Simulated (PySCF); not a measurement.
Job for PySCF: R-B3LYP/LANL2DZ on C3H6OSi (SMILES CC#C[SiH2]O).

```python
from pyscf import gto, scf, dft, mp
from pyscf.data.elements import chemcore

mol = gto.M(
    atom='''
    C     2.41681311    0.31818602   -0.32959243
    C     1.02519695    0.01002159   -0.05419124
    C    -0.13239692   -0.25021822    0.18007930
    Si   -1.87730632   -0.64101298    0.51607670
    O    -2.71427336    0.68923276    1.01919699
    H     3.07834344   -0.27015069    0.30982708
    H     2.62367062    1.37476632   -0.14629050
    H     2.66753676    0.09952493   -1.36970171
    H    -1.98471392   -1.61452400    1.61776142
    H    -2.45972890   -1.20629576   -0.72298764
    H    -2.64314144    1.49047001    0.49460164
    ''',
    basis='lanl2dz',
    ecp={'Si': 'lanl2dz'},
    charge=0, spin=0, verbose=3, max_memory=1800)
mf = dft.RKS(mol, xc='b3lyp')
mf.conv_tol = 1e-8
mf.max_cycle = 100
mf.kernel()
if not mf.converged:
    mf = mf.newton().run(mf.mo_coeff, mf.mo_occ)
```

The log:

```
converged SCF energy = -196.980942146793
```

The calculation finished and met its thresholds.

Cost: roughly 5 core-seconds.
